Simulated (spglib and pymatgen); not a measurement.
Ce2FeRu3 in R-3m

Space group R-3m, hexagonal axes (No. 166); a = b = 5.6130 Å, c = 11.5447 Å, α = β = 90.00°, γ = 120.00°

```
atom  site  symmetry       x       y       z
----  ----  --------  ------  ------  ------
Ce      6c        3m  0.0000  0.0000  0.3661
Fe      3a       -3m  0.0000  0.0000  0.0000
Ru      9d      .2/m  0.5000  0.5000  0.5000
```

What layers does a cut along (001) meet, and what is the surface unit cell?

Surface mesh 5.613 Å × 5.613 Å, angle 120.0°, area 27.28 Å². The stacking repeats (up to a lateral shift) every 3.848 Å. Layers (atoms within 0.1 Å grouped), per mesh:

```tsv
layer	height (Å)	atoms	gap to next (Å)
1	0.00	Ru3	1.55
2	1.55	Ce	0.38
3	1.92	Fe	0.38
4	2.30	Ce	1.55
```

Structure: Materials Project mp-1226857, relaxed with DFT. By spglib and pymatgen, symprec 0.01 Å.
